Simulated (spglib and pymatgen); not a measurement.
Space group Cmc2₁ (No. 36); a = 4.352 Å, b = 19.161 Å, c = 13.505 Å, α = β = γ = 90.00°

```csv
atom,site,symmetry,x,y,z
Ba,4a,m..,0.0000,0.1312,0.8145
Ba,4a,m..,0.0000,0.1164,0.1814
Sm,4a,m..,0.0000,0.2112,0.5177
In,4a,m..,0.0000,0.5516,0.4368
Se,4a,m..,0.0000,0.6417,0.0005
Se,4a,m..,0.0000,0.2910,0.1603
Se,4a,m..,0.0000,0.6856,0.3669
Se,4a,m..,0.0000,0.4949,0.2655
Se,4a,m..,0.0000,0.0484,0.5496
```

Task: Compute the powder pattern for Cu Kα radiation (λ = 1.54184 Å).

Result: Simulated powder pattern, Cu Kα, λ = 1.54184 Å (kinematic, ideal powder, no thermal factors, no anomalous dispersion; the 30 strongest lines at most, above 1 %, up to 2θ = 90°):

```
2θ (°)  d (Å)  I/Imax (%)       hkl
------  -----  ----------  --------
16.06   5.519         6.5     (022)
21.81   4.074          16     (023)
22.76   3.907         5.9     (042)
24.76   3.596         8.0     (130)
24.78   3.593          18     (112)
25.63   3.475         9.0     (131)
28.11   3.174         8.6     (132)
28.73   3.108          59     (061)
28.91   3.088         100     (113)
31.10   2.876         8.9     (150)
33.88   2.646          40     (152)
33.93   2.642         7.2     (114)
34.50   2.600         9.9     (025)
36.50   2.462         5.5     (134)
37.09   2.424          15     (153)
39.94   2.257         8.7     (082)
41.19   2.192          12     (172)
41.20   2.191          10     (026)
41.23   2.189         8.2     (154)
41.50   2.176          29     (200)
43.90   2.062         7.5     (065)
45.62   1.988         8.6     (116)
46.10   1.969         9.1     (155)
47.60   1.910          17     (174)
51.25   1.783          23     (261)
58.96   1.567         5.4     (282)
59.91   1.544         6.6     (226)
60.87   1.522         5.6  (1 11 3)
68.08   1.377         8.5     (313)
68.81   1.364         5.9     (178)
```

Structure: Materials Project mp-1188304, relaxed with DFT. (spglib and pymatgen; tolerance 0.01 Å.)
